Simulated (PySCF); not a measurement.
Gas-phase reaction: 3 CH₂CHF = C₂H₅F + CF₂ + C₃H₄ (allene)

Energies from PySCF, thermal terms from the rigid-rotor harmonic-oscillator model, ideal gas at 1 bar. † marks an energy on the PBE0/def2-TZVP geometry and frequencies; other levels use their own. CCSD(T) freezes the core. 6-31G* has spherical d functions here. All species are closed-shell singlets. B3LYP is the form with VWN-RPA correlation. CCSD(T) isn't extrapolated to the basis-set limit; its ΔH°(298 K) is 140.9 kJ in def2-SVP and 143.3 kJ in def2-TZVPP. The harmonic model lacks anharmonicity and excited electronic states, which grow with temperature; levels with a mode under 35 cm⁻¹ are left out. Internal rotation in C₂H₅F is treated as a harmonic vibration of one conformer, which makes the entropy rough.

ΔH° and ΔS° at 298 K: B3LYP/6-31G* 142 kJ, -10 J/K; CCSD(T)/def2-SVP† 141 kJ, -10 J/K; CCSD(T)/def2-TZVPP† 143 kJ, -10 J/K; PBE0/def2-SVP† 155 kJ, -10 J/K; LDA/def2-TZVP† 164 kJ, -10 J/K.

Q: With the heat capacities included, give log10 K (1 bar) at 500, 1000, 1800, 2000, 2500 K from B3LYP/6-31G*, CCSD(T)/def2-SVP†, CCSD(T)/def2-TZVPP†, PBE0/def2-SVP†, LDA/def2-TZVP†.

A: 
```json
[
 {"T (K)": "500", "B3LYP/6-31G*": "-15.4", "CCSD(T)/def2-SVP†": "-15.2", "CCSD(T)/def2-TZVPP†": "-15.5", "PBE0/def2-SVP†": "-16.7", "LDA/def2-TZVP†": "-17.7"},
 {"T (K)": "1000", "B3LYP/6-31G*": "-8.0", "CCSD(T)/def2-SVP†": "-7.8", "CCSD(T)/def2-TZVPP†": "-7.9", "PBE0/def2-SVP†": "-8.6", "LDA/def2-TZVP†": "-9.0"},
 {"T (K)": "1800", "B3LYP/6-31G*": "-4.6", "CCSD(T)/def2-SVP†": "-4.5", "CCSD(T)/def2-TZVPP†": "-4.6", "PBE0/def2-SVP†": "-4.9", "LDA/def2-TZVP†": "-5.2"},
 {"T (K)": "2000", "B3LYP/6-31G*": "-4.2", "CCSD(T)/def2-SVP†": "-4.1", "CCSD(T)/def2-TZVPP†": "-4.2", "PBE0/def2-SVP†": "-4.5", "LDA/def2-TZVP†": "-4.7"},
 {"T (K)": "2500", "B3LYP/6-31G*": "-3.5", "CCSD(T)/def2-SVP†": "-3.4", "CCSD(T)/def2-TZVPP†": "-3.4", "PBE0/def2-SVP†": "-3.7", "LDA/def2-TZVP†": "-3.9"}
]
```
